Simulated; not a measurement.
Related cells compared by their size of the site moment on Rh.

Cell A: a layer of BN (P6₃/mmc), 33 atoms, hexagonal cell of 10.03 Å (87.1 Å²), symmetry P3m1 within 0.02 Å, 1.9 Å thick under 16 Å of vacuum, in-plane vectors held at the crystal's; planes from bottom to top: B16N16 | Rh, its two faces unlike (dipole correction applied); added, foreign or displaced atoms, above the top plane: Rh bound to 3 B at 2.33 Å and 3 N at 2.40 Å; partly filled levels (a metallic host or states in the gap) with PBE; spin state with PBE: net moment 1.0 μB a cell, k-point mesh 3×3×1.
```xyz
33
Lattice="10.0258 0.0000 0.0000 -5.0129 8.6826 0.0000 0.0000 0.0000 17.4890" Properties=species:S:1:pos:R:3 pbc="T T T"
B     -0.0009     0.0033     8.0008
N     -0.0009     1.4476     8.0066
B     -1.2532     2.1707     8.0086
N     -1.2532     3.6167     8.0066
B     -2.5041     4.3389     8.0008
N     -2.5034     5.7879     7.9912
B     -3.7483     6.5186     7.9733
N     -3.7587     7.9620     7.9912
B      2.5064     0.0000     7.9920
N      2.5045     1.4448     7.9912
B      1.2499     2.1698     8.0008
N      1.2431     3.6119     8.0065
B     -0.0024     4.3389     8.0008
N     -0.0030     5.7879     7.9912
B     -1.2532     6.5119     7.9920
N     -1.2532     7.9591     7.9903
B      5.0130     0.0000     7.9920
N      5.0149     1.4448     7.9912
B      3.7597     2.1575     7.9733
N      3.7597     3.6041     7.9178
B      2.4974     4.3361     8.0072
N      2.4946     5.7953     7.9178
B      1.2418     6.5186     7.9733
N      1.2522     7.9620     7.9912
B      7.5203     0.0033     8.0008
N      7.5203     1.4476     8.0066
B      6.2695     2.1698     8.0008
N      6.2763     3.6119     8.0065
B      5.0220     4.3361     8.0072
N      5.0248     5.7953     7.9178
B      3.7597     6.5225     8.0072
N      3.7597     7.9708     8.0065
Rh     3.7597     5.0649     9.8275
```

Cell B: a layer of BN (P6₃/mmc), 33 atoms, hexagonal cell of 10.03 Å (87.1 Å²), symmetry P3m1 within 0.02 Å, 2.1 Å thick under 16 Å of vacuum, in-plane vectors held at the crystal's; planes from bottom to top: B16N16 | Rh, its two faces unlike (dipole correction applied); added, foreign or displaced atoms, above the top plane: Rh bound to 1 N at 2.10 Å and 3 B at 2.40 Å; spin state with PBE: net moment 1.0 μB a cell, k-point mesh 3×3×1.
```
CELL_PARAMETERS angstrom
     10.02585     0.00000     0.00000
     -5.01292     8.68264     0.00000
      0.00000     0.00000    17.82977
ATOMIC_POSITIONS crystal
  B  0.00020 0.00024 0.44930
  N  0.08327 0.16673 0.44905
  B  0.00003 0.24997 0.44792
  N  0.08306 0.41653 0.44761
  B  0.00003 0.50006 0.44792
  N  0.08327 0.66654 0.44905
  B  0.00020 0.74996 0.44930
  N  0.08339 0.91669 0.44993
  B  0.25000 0.00000 0.44996
  N  0.33331 0.16661 0.44993
  B  0.24976 0.24980 0.44930
  N  0.33222 0.41593 0.44854
  B  0.24935 0.49967 0.44804
  N  0.33222 0.66629 0.44854
  B  0.24976 0.74996 0.44930
  N  0.33331 0.91669 0.44993
  B  0.50004 0.00024 0.44930
  N  0.58346 0.16673 0.44905
  B  0.50004 0.24980 0.44930
  N  0.58371 0.41593 0.44854
  B  0.49945 0.49890 0.44961
  N  0.58333 0.66667 0.43913
  B  0.49945 0.75055 0.44961
  N  0.58371 0.91778 0.44854
  B  0.75033 0.00065 0.44804
  N  0.83347 0.16694 0.44761
  B  0.74994 0.24997 0.44792
  N  0.83347 0.41653 0.44761
  B  0.75033 0.49967 0.44804
  N  0.83407 0.66629 0.44854
  B  0.75110 0.75055 0.44961
  N  0.83407 0.91778 0.44854
  Rh 0.58333 0.66667 0.55668
```

All numbers come from an electronic-structure code, plane waves with PAW, the program's default PAW set, cutoff 420 eV, 500 eV for r2SCAN. The structures are at rest with PBE+D3(BJ), within the held lattices; other levels are single points on them. HSE06 runs on coarser k-point meshes. Some cells are metallic or hold partly filled levels, where a hybrid on a coarse mesh is less sure. Neutral cells; Fermi-Dirac smearing of at most 0.05 eV in the solids, energies taken to zero width. The lattices are those relaxed with PBE+D3(BJ), so at other levels the solids can be strained, which adds to the spread. Larger cells are relaxed from a start prepared with the learned potential CHGNet, on a coarser mesh till forces fall under 0.03 eV/Å, which some starts already meet. Cells are local rest points, mostly with their start's symmetry. The d electrons get no Hubbard U. Spin states are those reached from the starting moments, not proven ground states. No correction for cell size. A dispersion term ran beside these levels; it doesn't touch the electrons. Spin density integrated in a sphere around each atom; mean over the atoms, with the range where they differ.

Values (μB):

| system | PBE | r2SCAN | HSE06 |
|---|---|---|---|
| A | 0.73 | 0.77 | 0.80 |
| B | 0.55 | 0.57 | 0.60 |

With PBE the value of A exceeds that of B by 0.18 μB. With r2SCAN the value of A exceeds that of B by 0.2 μB. With HSE06 the value of A exceeds that of B by 0.2 μB.
